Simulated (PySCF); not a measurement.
HCl5Si2, singlet, geometry from GFN2-xTB of the parent state; BLYP/STO-3G (PySCF).

Here is a job for PySCF.
```python
from pyscf import gto, scf, dft

mol = gto.Mole()
mol.atom = '''
    Cl    1.791773   -1.984946    0.642784
    Si    1.589230   -0.264871   -0.295013
    Cl    2.335305    1.329881    0.587760
    Si   -1.117582    0.179039   -0.238074
    Cl   -1.511829    0.235555    1.702890
    Cl   -1.282853    1.908107   -1.189136
    Cl   -1.823823   -1.399356   -1.203121
    H     1.751197   -0.315452   -1.736804
'''
mol.basis = 'sto-3g'
mol.charge = 0
mol.spin = 0
mol.verbose = 4
mol.build()

mf = dft.RKS(mol)
mf.xc = 'blyp'
mf.kernel()
```

Q: Write the output that PySCF gives for this input, abridged.

A: 
```
PySCF version 2.14.0

[INPUT] verbose = 4
[INPUT] num. atoms = 8
[INPUT] num. electrons = 114
[INPUT] charge = 0
[INPUT] spin (= nelec alpha-beta = 2S) = 0
[INPUT] symmetry False subgroup None
[INPUT] Mole.unit = angstrom
[INPUT] Symbol           X                Y                Z      unit          X                Y                Z       unit  Magmom
[INPUT]  1 Cl     1.791773000000  -1.984946000000   0.642784000000 AA    3.385960247390  -3.751004312051   1.214685717252 Bohr   0.0
[INPUT]  2 Si     1.589230000000  -0.264871000000  -0.295013000000 AA    3.003209448943  -0.500533648340  -0.557493773186 Bohr   0.0
[INPUT]  3 Cl     2.335305000000   1.329881000000   0.587760000000 AA    4.413086867327   2.513110868263   1.110705426974 Bohr   0.0
[INPUT]  4 Si    -1.117582000000   0.179039000000  -0.238074000000 AA   -2.111923901744   0.338334675616  -0.449894657380 Bohr   0.0
[INPUT]  5 Cl    -1.511829000000   0.235555000000   1.702890000000 AA   -2.856942757175   0.445134437272   3.217995720261 Bohr   0.0
[INPUT]  6 Cl    -1.282853000000   1.908107000000  -1.189136000000 AA   -2.424240828077   3.605799646365  -2.247141364861 Bohr   0.0
[INPUT]  7 Cl    -1.823823000000  -1.399356000000  -1.203121000000 AA   -3.446525969683  -2.644399590767  -2.273569184713 Bohr   0.0
[INPUT]  8 H      1.751197000000  -0.315452000000  -1.736804000000 AA    3.309282720160  -0.596117885446  -3.282083892049 Bohr   0.0

nuclear repulsion = 935.000932615084
number of shells = 36
number of NR pGTOs = 192
number of NR cGTOs = 64
basis = sto-3g
ecp = {}

******** <class 'pyscf.dft.rks.RKS'> ********
method = RKS
initial guess = minao
damping factor = 0
level_shift factor = 0
DIIS = <class 'pyscf.scf.diis.CDIIS'>
diis_start_cycle = 1
diis_space = 8
diis_damp = 0
SCF conv_tol = 1e-09
SCF conv_tol_grad = None
SCF max_cycles = 50
direct_scf = True
direct_scf_tol = 1e-13
XC library pyscf.dft.libxc version 7.1.2
    S. Lehtola, C. Steigemann, M. J. T. Oliveira, and M. A. L. Marques,  SoftwareX 7, 1–5 (2018)
XC functionals = blyp
    A. D. Becke,  Phys. Rev. A 38, 3098 (1988)
    C. Lee, W. Yang, and R. G. Parr,  Phys. Rev. B 37, 785 (1988)
    B. Miehlich, A. Savin, H. Stoll, and H. Preuss,  Chem. Phys. Lett. 157, 200 (1989)
radial grids:
    Treutler-Ahlrichs [JCP 102, 346 (1995); DOI:10.1063/1.469408] (M4) radial grids

becke partition: Becke, JCP 88, 2547 (1988); DOI:10.1063/1.454033
pruning grids: <function nwchem_prune>
grids dens level: 3
symmetrized grids: False
atomic radii adjust function: <function treutler_atomic_radii_adjust>
small_rho_cutoff = 0
Set gradient conv threshold to 3.16228e-05
Initial guess from minao.
tot grids = 142568
init E= -2847.93242552314
  HOMO = -0.305213704769257  LUMO = -0.117646439729227  gap/eV = 5.10397
cycle= 1 E= -2848.4644425876  delta_E= -0.532  |g|= 0.609  |ddm|= 3.78
  HOMO = -0.180137460931689  LUMO = -0.0690167065443345  gap/eV = 3.02375
cycle= 2 E= -2848.26656474988  delta_E= 0.198  |g|= 0.959  |ddm|= 3.29
  HOMO = -0.144059570535741  LUMO = 0.0150148804957185  gap/eV = 4.32864
cycle= 3 E= -2848.64748664054  delta_E= -0.381  |g|= 0.0192  |ddm|= 1.96
  HOMO = -0.148797715173974  LUMO = 0.0108082879418835  gap/eV = 4.34310
cycle= 4 E= -2848.64759819728  delta_E= -0.000112  |g|= 0.0123  |ddm|= 0.0976
  HOMO = -0.148702683621809  LUMO = 0.0115710933645793  gap/eV = 4.36127
cycle= 5 E= -2848.64769017825  delta_E= -9.2e-05  |g|= 0.00404  |ddm|= 0.0522
  HOMO = -0.148548084479415  LUMO = 0.0115242961171632  gap/eV = 4.35579
cycle= 6 E= -2848.64769808331  delta_E= -7.91e-06  |g|= 0.00119  |ddm|= 0.0137
  HOMO = -0.148464303218468  LUMO = 0.0116158505227528  gap/eV = 4.35600
cycle= 7 E= -2848.64769879539  delta_E= -7.12e-07  |g|= 0.000114  |ddm|= 0.00325
  HOMO = -0.148461145003223  LUMO = 0.0116152764704553  gap/eV = 4.35590
cycle= 8 E= -2848.64769880312  delta_E= -7.72e-09  |g|= 2.81e-05  |ddm|= 0.000435
  HOMO = -0.148460497295648  LUMO = 0.0116173220671125  gap/eV = 4.35594
cycle= 9 E= -2848.64769880359  delta_E= -4.75e-10  |g|= 1.55e-06  |ddm|= 9.03e-05
  HOMO = -0.148460161322147  LUMO = 0.0116177444557997  gap/eV = 4.35594
Extra cycle  E= -2848.64769880359  delta_E= -2.27e-12  |g|= 1.86e-06  |ddm|= 7.15e-06
converged SCF energy = -2848.64769880359
```
